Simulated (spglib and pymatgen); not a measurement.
La6OsI10: a form to analyse

This cell was written in a non-standard basis with a shifted origin.

```
CELL_PARAMETERS angstrom
      7.46478    -0.99899    -6.98163
     -9.84064    -3.57240    -3.77869
     -7.97825     4.29018    -4.44289
ATOMIC_POSITIONS crystal
  I  0.66091 0.57095 0.40165
  I  0.28671 0.75965 0.93915
  I  0.55351 0.09445 0.05375
  I  0.92161 0.94995 0.47415
  I  0.37661 0.21835 0.29565
  I  0.48061 0.66795 0.68035
  I  0.74131 0.04695 0.75285
  I  0.02561 0.39955 0.85885
  I  0.84871 0.52345 0.10075
  I  0.11551 0.85825 0.21535
  La 0.29021 0.27995 0.89185
  La 0.11201 0.33795 0.26265
  La 0.44961 0.18465 0.65705
  La 0.95261 0.43325 0.49745
  La 0.03301 0.96285 0.79625
  La 0.36921 0.65505 0.35825
  Os 0.20111 0.30895 0.57725
```

Task: Find the space group, the conventional cell and the occupied Wyckoff positions.

Result: Triclinic, point group -1, Pearson symbol aP17; the primitive cell holds 17 atoms. Sites, in one of the equivalent choices of origin:

Space group P-1 (No. 2); a = 8.107 Å, b = 10.089 Å, c = 10.270 Å, α = 108.47°, β = 97.37°, γ = 105.47°

```
atom  site  symmetry       x       y       z
----  ----  --------  ------  ------  ------
La      2i         1  0.4710  0.2856  0.5891
La      2i         1  0.1539  0.8729  0.3319
La      2i         1  0.6243  0.0445  0.2515
Os      1f        -1  0.5000  0.0000  0.5000
I       2i         1  0.5906  0.3722  0.3245
I       2i         1  0.2855  0.2620  0.8524
I       2i         1  0.1410  0.5379  0.2205
I       2i         1  0.0493  0.1874  0.4144
I       2i         1  0.2380  0.9136  0.0402
```

The structure is the DFT-relaxed one (GGA, GGA+U or r2SCAN) of Materials Project entry mp-31322. (spglib and pymatgen; tolerance 0.01 Å.)
